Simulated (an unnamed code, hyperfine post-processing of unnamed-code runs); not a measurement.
# 23Na NMR of paramagnetic Na5CoSO2, part 2 of 2

How far does Co shift the 23Na, 17O and 33S resonances of Na5CoSO2 at 320 K?

DFT, PBEsol+U, plane-wave PAW, default files, collinear spin, scalar-relativistic.

So far. Step 2 (Saturated spin state): Spin density in the ac plane at fractional y = 0.000, with atoms of Co and Na and O within 0.2 Å of it.

### 3. Reversing single moments

Above the ordering point the moments are not free: their couplings set the Weiss constant, which scales every shift. Reversing one ion measures these couplings, and shows at once how much of each shift that ion sends.

Input file input.yaml:

```yaml
crystal:
  lattice:
    - [9.1954, 0.0, 0.0]
    - [0.0, 4.5977, 0.0]
    - [0.0, 0.0, 8.0555]
  atoms:
    - { symbol: Co, position: [0.0, 0.0, 0.0], spin: -1.7 }
    - { symbol: Co, position: [0.5, 0.0, 0.0], spin: 1.7 }
    - { symbol: S, position: [0.25, 0.5, 0.5] }
    - { symbol: S, position: [0.75, 0.5, 0.5] }
    - { symbol: Na, position: [0.25, 0.0, 0.7470961994] }
    - { symbol: Na, position: [0.75, 0.0, 0.7470961994] }
    - { symbol: Na, position: [0.0, 0.5, 0.747096194] }
    - { symbol: Na, position: [0.5, 0.5, 0.747096194] }
    - { symbol: Na, position: [0.25, 0.0, 0.2529038006] }
    - { symbol: Na, position: [0.75, 0.0, 0.2529038006] }
    - { symbol: Na, position: [0.0, 0.5, 0.252903806] }
    - { symbol: Na, position: [0.5, 0.5, 0.252903806] }
    - { symbol: Na, position: [0.0, 0.0, 0.5] }
    - { symbol: Na, position: [0.5, 0.0, 0.5] }
    - { symbol: O, position: [0.0, 0.0, 0.7812368437] }
    - { symbol: O, position: [0.5, 0.0, 0.7812368437] }
    - { symbol: O, position: [0.0, 0.0, 0.2187631563] }
    - { symbol: O, position: [0.5, 0.0, 0.2187631563] }
magnetization:
  spin_polarized: true
kpoints:
  mp_grid: { grid: [3, 5, 3] }
scf:
  lower_state_search: "off"
  occupations: { method: fermi_dirac, width: 0.02 }
hamiltonian:
  xc: pbesol
  hubbard: [{ species: Co, l: d, u_eff: 3.3 }]
output:
  efg:
    contact_densities: true
    quadrupole_moments_barn: { Co: 0.42, S: -0.0694, Na: 0.104, O: -0.02558 }
  forces: false
```

Run with:

```console
$ dft run input.yaml --threads 4 --pin off --max-ram 16384MiB --backend cpu --events-out ev --progress --plain --runs-dir out
```

What it wrote:

```text
[a pick of lines, long numbers rounded; other set-up, energy and force rows are left out]
[...]
atom   1  Co V_zz =   +10.858326   η = 0.0060   by run symmetry: allowed   C_q = +110.2723 MHz
[...]
atom   2  Co V_zz =   +10.858326   η = 0.0060   by run symmetry: allowed   C_q = +110.2723 MHz
[...]
atom   3  S  V_zz =    +0.024339   η = 0.9750   by run symmetry: allowed   C_q = -0.0408 MHz
[...]
atom   4  S  V_zz =    +0.024339   η = 0.9750   by run symmetry: allowed   C_q = -0.0408 MHz
[...]
atom   5  Na V_zz =    -2.290554   η = 0.1042   by run symmetry: allowed   C_q = -5.7601 MHz
[...]
atom   6  Na V_zz =    -2.290554   η = 0.1042   by run symmetry: allowed   C_q = -5.7601 MHz
[...]
atom   7  Na V_zz =    -2.294669   η = 0.1037   by run symmetry: allowed   C_q = -5.7704 MHz
[...]
atom   8  Na V_zz =    -2.294669   η = 0.1037   by run symmetry: allowed   C_q = -5.7704 MHz
[...]
atom   9  Na V_zz =    -2.290554   η = 0.1042   by run symmetry: allowed   C_q = -5.7601 MHz
[...]
atom  10  Na V_zz =    -2.290554   η = 0.1042   by run symmetry: allowed   C_q = -5.7601 MHz
[...]
atom  11  Na V_zz =    -2.294669   η = 0.1037   by run symmetry: allowed   C_q = -5.7704 MHz
[...]
atom  12  Na V_zz =    -2.294669   η = 0.1037   by run symmetry: allowed   C_q = -5.7704 MHz
[...]
atom  13  Na V_zz =    -2.499197   η = 0.0004   by run symmetry: allowed   C_q = -6.2848 MHz
[...]
atom  14  Na V_zz =    -2.499197   η = 0.0004   by run symmetry: allowed   C_q = -6.2848 MHz
[...]
atom  15  O  V_zz =    +1.552555   η = 0.0170   by run symmetry: allowed   C_q = -0.9603 MHz
[...]
atom  16  O  V_zz =    +1.552555   η = 0.0170   by run symmetry: allowed   C_q = -0.9603 MHz
[...]
atom  17  O  V_zz =    +1.552555   η = 0.0170   by run symmetry: allowed   C_q = -0.9603 MHz
[...]
atom  18  O  V_zz =    +1.552555   η = 0.0170   by run symmetry: allowed   C_q = -0.9603 MHz
[...]
Occupation matrices written to <dir>
```

It took 33 s on 4 threads of AMD EPYC 7571, shared host; peak memory 1.5 GiB; 1.9 min of CPU time.

The parallel state has -28964.2457 eV at zero smearing. Each flip reverses one ion with all its periodic images. It gives an energy and, by half the change of the contact field, the share of that set of ions in each shift at 320 K (ppm; atoms of one site can get unlike shares):

```
atom reversed  energy (eV)  change (meV)              Na(1)        Na(2)            O    S
          Co1  -28964.2537          -8.0  -1120 / -519 / 76  -207 / -3.7  -1910 / 5.0  318
```

In mean-field theory Θ = ΔE (S + 1) / (6 S k_B): Θ = -31 K. Couplings between an ion and its own images are missing, and in this cell images lie no farther than 1.2 times the shortest distance between magnetic ions, so couplings that may matter are lost and this Θ is not relied on. Θ = 0 is used for the shifts.

### 4. The ladder of functionals

Spin transfer to the ligands hangs on how far the functional delocalises the open shell, so other levels show how much the fields depend on it.

Contact fields (T) with all moments parallel; times on 4 threads of AMD EPYC 7571, shared host. Each level takes the cutoff that its files ask for.

```csv
level,moment (μB),time,Na(1),Na(2),O,S
PBEsol +U Co 3.3 eV,4.00,75 s,-0.371,-0.0752,-0.679,0.227
PBEsol,4.00,62 s,-0.355,-0.150,-0.413,0.252
r2SCAN +U Co 2 eV,4.00,2.3 min,-0.418,-0.119,0.586,0.113
```

### 5. From fields to shifts

The shift is δ = B · g μB (S + 1) / (3 k_B (T − Θ)) with g = 2; at 320 K and Θ = 0 K one tesla gives 2799 ppm. The anisotropy is a sum over point dipoles on the Co ions, scaled alike; on atoms bound to Co, spin in their own p shell adds an anisotropy that this leaves out.

```csv
site,nucleus,δ_iso (ppm),with the calculated Θ,reduced anisotropy (ppm),asymmetry
Na(1),23Na,-1040,-946,-287,0.38
Na(2),23Na,-210,-192,335,0.00
O,17O,-1900,-1730,1810,0.00
S,33S,636,580,197,0.00
```

The reduced anisotropy is δ_zz − δ_iso, with zz the principal value farthest from δ_iso. The Weiss constant adds its own doubt: exchange couplings from semilocal functionals with a U can miss even their sign, and a Θ lower by 100 K would lower every shift by 24 %.

### 6. Summary of results

* spin of Co: 1.00
* Weiss constant, mean field (rough, not used): -31 K
* 23Na contact shift at 320 K, Θ = 0 K: -1040, -210 ppm
* 17O contact shift at 320 K, Θ = 0 K: -1900 ppm
* 33S contact shift at 320 K, Θ = 0 K: 636 ppm

At 320 K the Co moments shift 23Na on Na(1) by -1040 ppm, 23Na on Na(2) by -210 ppm, 17O on O by -1900 ppm and 33S on S by 636 ppm, scaled with a pure Curie law. No measured Weiss constant is at hand, and the one from single flips is too rough to scale with, so the shifts are given for a pure Curie law; each 30 K of Θ would move them by about 9 %. The flip reverses only 2 of the 4 nearest couplings; if all are alike and farther ones are small, Θ would be near -62 K, and at 320 K every shift would be 0.84 times the value at Θ = 0. The calculated Θ of -31 K would multiply them by 0.91. Over the levels shown that keep the moment, the field at Na(1) runs from -0.418 T (r2SCAN +U Co 2 eV) to -0.355 T (PBEsol); among the sites in the table it changes sign at O. On O the levels differ even in sign, so neither size nor sign of that shift is settled. 1 further run of this session (trial settings, or flips that did not finish) is not shown. The shift of Na(1) and Na(2) is negative: the spin density at the nucleus is opposite to the Co moments, the mark of spin polarisation outweighing delocalisation. All this holds only well above the ordering temperature and the strongest exchange, neither of which is computed. The orbital (chemical) shift and the pseudocontact shift from g anisotropy are not included. The moment is taken as spin only; Co in this state can carry an orbital part, which raises the real effective moment. For anions bound to the magnetic ion the point-dipole anisotropy lacks the spin in their own p orbitals, and their lines are broad and relax fast. On O total and valence fields differ by over a quarter of the total (by up to 2.1 times the total); that core part hangs on the functional and on the program's treatment of the cores, and where it exceeds the total neither size nor sign of the shift is settled. The dipole sum is for a spherical crystallite; bulk susceptibility, which broadens real lines, and quadrupolar couplings are left out.

[Logs are printed without paths, hosts, clocks, repeated set-up lines and the standing remarks that a program may print on its own settings, such as how far it seeks lower states.]

[Hosts, paths, dates, database ids (printed as entryN), source tags and the programs' standing remarks are cut or masked in the printed files.]
